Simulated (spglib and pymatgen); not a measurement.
# Cu2NiSnO4: a form to analyse

The cell below is in an arbitrary setting: basis, origin, orientation and order of atoms are not standard.

```xyz
8
Lattice="3.6208 -3.6087 1.8053 2.6027 2.4153 -5.8905 -0.3902 -0.1044 6.0723" Properties=species:S:1:pos:R:3 pbc="T T T"
Cu     2.7074    -1.3650     4.1538
Cu     2.3934     1.6992    -2.7303
Ni     1.0920     0.4915     0.2150
O      5.4882    -1.5437     0.8259
O      2.5917    -0.9132    -0.1793
O      3.2132    -1.7124     2.4146
O      2.9194     1.3334    -4.4812
Sn     4.0087    -0.1574     1.2086
```

Question: What is the symmetry of this crystal? Give space group, standard cell and sites.

Answer: Monoclinic, point group 2/m, Pearson symbol mP8; the primitive cell holds 8 atoms. Sites, in one of the equivalent choices of origin:

Space group P2/m (No. 10); a = 5.421 Å, b = 3.204 Å, c = 6.086 Å, α = 90.00°, β = 107.51°, γ = 90.00°

```tsv
atom	site	symmetry	x	y	z
Cu	1c	2/m	0.0000	0.0000	0.5000
Cu	1h	2/m	0.5000	0.5000	0.5000
Ni	1d	2/m	0.5000	0.0000	0.0000
Sn	1b	2/m	0.0000	0.5000	0.0000
O	2n	m	0.3893	0.5000	0.1788
O	2m	m	0.1055	0.0000	0.8178
```

The structure is the DFT-relaxed one (GGA, GGA+U or r2SCAN) of Materials Project entry mp-1225946. Analysis: spglib and pymatgen, 0.01 Å.
